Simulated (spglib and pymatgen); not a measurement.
```cif
data_Mg4Sn4Tm4
_chemical_formula_sum 'Tm4 Mg4 Sn4'
_space_group_name_H-M_alt 'I4/mmm'
_space_group_IT_number 139
_space_group_name_Hall '-I 4 2'
_cell_length_a 4.34069
_cell_length_b 4.34069
_cell_length_c 15.72244
_cell_angle_alpha 90.000
_cell_angle_beta 90.000
_cell_angle_gamma 90.000
loop_
_atom_site_label
_atom_site_type_symbol
_atom_site_symmetry_multiplicity
_atom_site_Wyckoff_symbol
_atom_site_fract_x
_atom_site_fract_y
_atom_site_fract_z
_atom_site_occupancy
Tm1 Tm 4 e 0.00000 0.00000 0.33231 1
Mg1 Mg 4 c 0.00000 0.50000 0.00000 1
Sn1 Sn 4 e 0.00000 0.00000 0.13701 1
```

List the strongest reflections for Cu Kα radiation (λ = 1.54184 Å).

Simulated powder pattern, Cu Kα, λ = 1.54184 Å (kinematic, ideal powder, no thermal factors, no anomalous dispersion; the 30 strongest lines at most, above 1 %, up to 2θ = 90°):

| 2θ (°) | I/Imax (%) | hkl |
|---|---|---|
| 11.26 | 37 | (002) |
| 22.62 | 38 | (004) |
| 26.67 | 17 | (103) |
| 29.09 | 100 | (110) |
| 31.29 | 41 | (112) |
| 34.22 | 29 | (006) |
| 35.24 | 33 | (105) |
| 37.17 | 74 | (114) |
| 41.61 | 55 | (200) |
| 43.25 | 6.4 | (202) |
| 45.51 | 34 | (116) |
| 47.88 | 21 | (204) |
| 50.11 | 6.9 | (213) |
| 54.93 | 30 | (206) |
| 55.64 | 18 | (215) |
| 56.81 | 15 | (109) |
| 60.31 | 18 | (220) |
| 65.27 | 8.3 | (224) |
| 66.86 | 8.8 | (1 1 10) |
| 68.34 | 18 | (310) |
| 69.20 | 11 | (1 0 11) |
| 69.52 | 8.2 | (312) |
| 71.20 | 14 | (226) |
| 71.82 | 4.1 | (305) |
| 72.84 | 14 | (219) |
| 73.01 | 20 | (314) |
| 78.69 | 14 | (316) |
| 84.10 | 13 | (2 1 11) |
| 86.58 | 5.2 | (325) |
| 87.55 | 4.6 | (309) |

Structure: Materials Project mp-1072345, relaxed with DFT. By spglib and pymatgen, symprec 0.01 Å.
